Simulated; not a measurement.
# Ag2Br (built on the sites of a database entry of Ag2F): relaxing the cell for a phonon run

Wanted: the relaxed cell of Ag2Br (built on the sites of a database entry of Ag2F).

Main program and level: unnamed code; DFT RPBE, scalar-relativistic, plane waves, PAW.

This is a report of a sequence of runs, with most program output left out.

The structure was built from a prototype and need not be the compound's stable phase.

**1. Starting point**

It takes space group P-3m1 (No. 164, trigonal). Conventional cell: a = 3.157 Å, b = 3.157 Å, c = 6.031 Å, α = 90.00°, β = 90.00°, γ = 120.00°. Nearest to Ag lie 3 Br at 2.59 Å. Nearest to Br lie 6 Ag at 2.59 Å. Farther neighbours and most contacts between anions are not listed.

**2. A coarse first look**

First a cheap look: the gap decides the mesh and the occupations, the pressure tells how far the cell has to move.

input.yaml reads:

```yaml
crystal:
  lattice:
    - [3.15691, 0.0, 0.0]
    - [-1.57845, 2.73396, 0.0]
    - [0.0, 0.0, 6.03103]
  atoms:
    - { symbol: Ag, position: [0.6666666667, 0.3333333333, 0.3049] }
    - { symbol: Ag, position: [0.3333333333, 0.6666666667, 0.6951] }
    - { symbol: Br, position: [0.0, 0.0, 0.0] }
kpoints:
  mp_grid: { grid: [6, 6, 4] }
hamiltonian:
  xc: rpbe
scf:
  occupations: { method: gaussian, width: 0.1 }
output:
  forces: true
  stress: true
  eigenvalues: true
```

Command:

```console
dft run input.yaml --threads 8 --pin off --max-ram 14336MiB --backend cpu --events-out ev --progress --plain --runs-dir out
```

Run time: 0.43 s. Hardware: 8 threads of Arm Neoverse V2, shared host; peak memory 0.35 GiB; 2 s of CPU time.

This run has no spin polarisation although its electron count is odd.

This step gave:

```
pressure          : 29.12 GPa
volume per atom   : 17.35 Å³
gap on the k-mesh : 0 eV
```

The coarse mesh shows no gap and a pressure of 29.1 GPa.

**3. Rough relaxation**

The start is far from rest, so a relaxation with loose tolerances brings it close first.

Edit input.yaml of step 2 so:

```diff
@@ -10,3 +10,3 @@
 kpoints:
-  mp_grid: { grid: [6, 6, 4] }
+  mp_grid: { grid: [9, 9, 4] }
 hamiltonian:
@@ -19 +19,6 @@
   eigenvalues: true
+relax:
+  adjacent_minimum: "off"
+  f_tol: 0.05
+  max_steps: 80
+  cell: { stress_tol: 0.5 }
```

It took 4.3 s on 8 threads; peak memory 0.45 GiB; 28 s of CPU time.

Relaxation path:

```csv
step,energy less that of the first step (eV),largest force component (eV/Å),pressure (GPa),volume (Å³)
1,0.0000,2.7996,28.73,52.05
2,-1.2115,0.6630,10.11,59.09
3,-1.4795,0.4400,3.62,64.94
4,-1.5529,0.1490,0.63,68.67
5,-1.5581,0.0141,-0.04,69.68
6*,-1.5829,0.0142,0.75,69.68
7,-1.5887,0.0223,0.35,70.76
8*,-1.5890,0.0223,0.35,70.76
```

Relaxation steps marked * repeat the geometry before them on a plane-wave basis chosen anew for their cell, so energy and pressure can jump there.

The run keeps the 12 symmetry operations that it works with, so distortions that break them were not tested.

```csv
cell as run,before,after,change
a (Å),3.157,3.641,+15.3 %
b (Å),3.157,3.641,+15.3 %
c (Å),6.031,6.163,+2.2 %
volume (Å³/atom),17.35,23.59,+35.9 %
```

The atoms that moved most (Å, as changes of fractional coordinates times the final cell):

```csv
atom,dx,dy,dz,length
Ag2,0.000,0.000,-0.206,0.206
Ag1,0.000,0.000,0.206,0.206
```

The relaxed structure:

```
Ag Br
1.0
     3.64091    0.00000    0.00000
    -1.82045    3.15312    0.00000
     0.00000    0.00000    6.16331
Ag Br
2 1
Direct
  0.66667 0.33333 0.33830
  0.33333 0.66667 0.66170
  0.00000 0.00000 0.00000
```

Numbers from this step:

```
pressure        : 0.3468 GPa
volume per atom : 23.59 Å³
```

In this step the volume went from 17.35 to 23.59 Å³/atom.

**4. Relaxation**

Harmonic phonons are second derivatives at a point where the forces vanish, and they are wanted at zero stress, so atoms and cell are relaxed first.

input.yaml reads:

```yaml
crystal:
  lattice:
    - [3.6409097424, -3.3293e-06, 0.0]
    - [-1.8204519879, 3.1531219945, 0.0]
    - [0.0, 0.0, 6.1633127139]
  atoms:
    - { symbol: Ag, position: [0.6666666667, 0.3333333333, 0.3382952642] }
    - { symbol: Ag, position: [0.3333333333, 0.6666666667, 0.6617047358] }
    - { symbol: Br, position: [0.0, 0.0, 0.0] }
kpoints:
  mp_grid: { grid: [12, 12, 6] }
hamiltonian:
  xc: rpbe
scf:
  occupations: { method: gaussian, width: 0.1 }
output:
  forces: true
  stress: true
  eigenvalues: true
  write_density: true
  write_potential: true
  elf: true
  volumetric_format: npy
relax:
  adjacent_minimum: "off"
  f_tol: 0.005
  max_steps: 80
  cell: { stress_tol: 0.05 }
```

It took 7.7 s on 8 threads; peak memory 0.52 GiB.

Relaxation path:

```csv
step,energy less that of the first step (eV),largest force component (eV/Å),pressure (GPa),volume (Å³)
1,0.0000,0.0133,0.47,70.76
2,-0.0012,0.0001,0.02,71.67
3,-0.0013,0.0012,-0.01,71.80
4,-0.0014,0.0056,0.02,71.79
5,-0.0014,0.0011,0.00,71.83
6*,-0.0017,0.0010,0.00,71.83
```

Relaxation steps marked * repeat the geometry before them on a plane-wave basis chosen anew for their cell, so energy and pressure can jump there.

Forces are held to the 12 operations that the run works with; a distortion that breaks them can't arise in this run.

```csv
"conventional cell, symmetrised",before,after,change
a (Å),3.641,3.671,+0.8 %
b (Å),3.641,3.671,+0.8 %
c (Å),6.163,6.155,-0.1 %
volume (Å³/atom),23.59,23.94,+1.5 %
```

Final coordinates:

```xyz
3
Lattice="3.6710 0.0000 0.0000 -1.8355 3.1792 0.0000 0.0000 0.0000 6.1549" Properties=species:S:1:pos:R:3 pbc="T T T"
Ag    1.8355    1.0597    2.0856
Ag    0.0000    2.1195    4.0693
Br    0.0000    0.0000    0.0000
```

Numbers from this step:

| Item | Value |
| --- | --- |
| pressure | -0.001577 GPa |
| volume per atom | 23.94 Å³ |

Electrostatic potential energy in the ac plane at fractional y = 0.333, with atoms of Ag within 0.2 Å of it. With pseudopotentials it is smooth inside the atoms' cores, unlike the true potential.

Ten even steps from '_' (-26 eV) to '@' (14 eV), each cell a mean:
```
@@%%%%%%%%@@@@@@@@@@@@@@@@@@
@@%%%%%%@@@@@@@@@@@@@@@@@@@@
@@@@@@@@@@@@@@@@@@@@@@@@@@@@
@@@@@@@@@@@@@@@@@@@@@@@@@@@@
@@@@%%%%@@@@@@@@@@@@@@@@@@@@
%%%%%%%%%%@@@@@@@@@@@@@@@@@@
%%%%####%%%%@@@@@@@@@@@@@@@@
%%######%%%%@@@@@@@@@@@@@@@@
%%%%##%%%%@@@@@@@@@@@@@@@@@@
@@%%%%%%%%@@@@@@@@@@@@@@@@@@
@@@@@@@@@@@@@@%%%%%%%%%%@@@@
@@@@@@@@@@@@%%##++++++**%%%%
@@@@@@@@@@%%##==::....--**%%
@@@@@@@@@@%%++::______..==##
%%@@@@@@@@##==..________--**
%%@@@@@@@@##==..________--**
@@@@@@@@@@%%++::______..==##
@@@@@@@@@@%%##++--::--==**%%
@@@@@@@@@@@@%%%%******##%%@@
@@@@@@@@@@@@@@@@%%%%%%@@@@@@
@@@@%%@@@@@@@@@@@@@@@@@@@@@@
@@%%%%%%%%@@@@@@@@@@@@@@@@@@
%%%%%%%%%%@@@@@@@@@@@@@@@@@@
```
Columns run along a (3.7 Å; values clipped at the 3rd and 97th percentile), rows up along c (6.2 Å). Atoms in or near the plane, at fractional coordinates: Ag at (0.67, 0.34).

ELF in the ac plane at fractional y = 0.333, with atoms of Ag within 0.2 Å of it. It is the smooth field of the valence electrons, not physical close to the nuclei.

Ten even steps from '_' (0.02) to '@' (0.84), each cell a mean:
```
%%@@@@@@%%##==..________--++
##%%%%%%##++--..________::==
==++++++==--..__________..::
..::::::....______________..
__........__________________
............________________
....::::......____________..
..::::::::..................
..::::::::..................
....::......................
................::::::::....
............::::--==----::..
............::==++****==--::
..........::--++##%%##**==::
....__....::==**%%@@@@##++--
..______..::==**%%@@%%##++--
..________..--++######**==::
__......__..::--++++++==::..
..::----........::--::::....
--++****==::..__........__..
**%%%%%%##++::__________..--
%%@@@@@@%%**--..________::++
%%@@@@@@@@##==..______..--**
```
Columns run along a (3.7 Å), rows up along c (6.2 Å). Atoms in or near the plane, at fractional coordinates: Ag at (0.67, 0.34).

Valence density in the ac plane at fractional y = 0.333, with atoms of Ag within 0.2 Å of it. It is the smooth field of the valence electrons, not physical close to the nuclei.

Ten steps, logarithmic in the rise over the least value, from '_' (0 e/Å³) to '@' (19 e/Å³), each cell a mean:
```
..::::::::..______________..
..::::::....______________..
..........__________________
__........__________________
__........__________________
..........__________________
..::::::....________________
..::::::....________________
..::::::....______________..
............____......____..
..................::........
__________....::--====--::..
..________..--==**####++--::
..________::==**%%@@%%##++::
..______..::++##@@@@@@%%**--
..________::==##@@@@@@%%++--
..________..--**%%%%%%##==::
__________..::--++****==::..
____________..::::----::....
..........____..........____
....::......______________..
..::::::::..______________..
::::::::::..______________..
```
Columns run along a (3.7 Å), rows up along c (6.2 Å). Atoms in or near the plane, at fractional coordinates: Ag at (0.67, 0.34).

In this step the volume went from 23.59 to 23.94 Å³/atom.

**5. Tight relaxation**

Phonons need a cell at rest on their own settings, so the relaxation is repeated with tight tolerances on forces and stress on the k mesh and occupations of the first response run.

input.yaml reads:

```yaml
crystal:
  lattice:
    - [3.6710101452, -3.3568e-06, 0.0]
    - [-1.8355021655, 3.1791897217, 0.0]
    - [0.0, 0.0, 6.1549485404]
  atoms:
    - { symbol: Ag, position: [0.6666666667, 0.3333333333, 0.3388495936] }
    - { symbol: Ag, position: [0.3333333333, 0.6666666667, 0.6611504064] }
    - { symbol: Br, position: [0.0, 0.0, 0.0] }
kpoints:
  mp_grid: { grid: [12, 12, 6] }
hamiltonian:
  xc: rpbe
scf:
  occupations: { method: methfessel_paxton, width: 0.15 }
output:
  forces: true
  stress: true
  eigenvalues: true
relax:
  adjacent_minimum: "off"
  f_tol: 0.001
  max_steps: 60
  cell: { stress_tol: 0.01 }
```

Wall time 4.8 s (8 threads); peak memory 0.52 GiB.

Little changed from the start: no atom moved by 0.005 Å and no cell edge by 0.1 %.

Numbers from this step:

| Quantity | Value |
| --- | --- |
| pressure | -0.003152 GPa |

The largest force component left is 0.13 meV/Å and the pressure is -0.003 GPa, within the tolerances set. The cell now holds 23.94 Å³/atom.

**6. Summary of results**

```yaml
space_group_after_relaxation_within_0p01_a: P-3m1
lattice_constant_a: 3.669 Å
lattice_constant_b: 3.669 Å
lattice_constant_c: 6.160 Å
volume_per_atom: 23.9 Å³
```

In words: The largest force component left is 0.13 meV/Å and the pressure is -0.003 GPa, within the tolerances set. The cell now holds 23.94 Å³/atom. The relaxation keeps the symmetry of its start, so it says nothing on stability against lower symmetry. The runs are without spin polarisation, although the cell has an odd electron count. The starting cell was built on a prototype and not taken from a measurement, so the phase need not exist.

[Logs are printed without paths, hosts, clocks, repeated set-up lines and the standing remarks that a program may print on its own settings, such as how far it seeks lower states.]

[Hosts, paths, dates, database ids (printed as entryN), source tags and the programs' standing remarks are cut or masked in the printed files.]
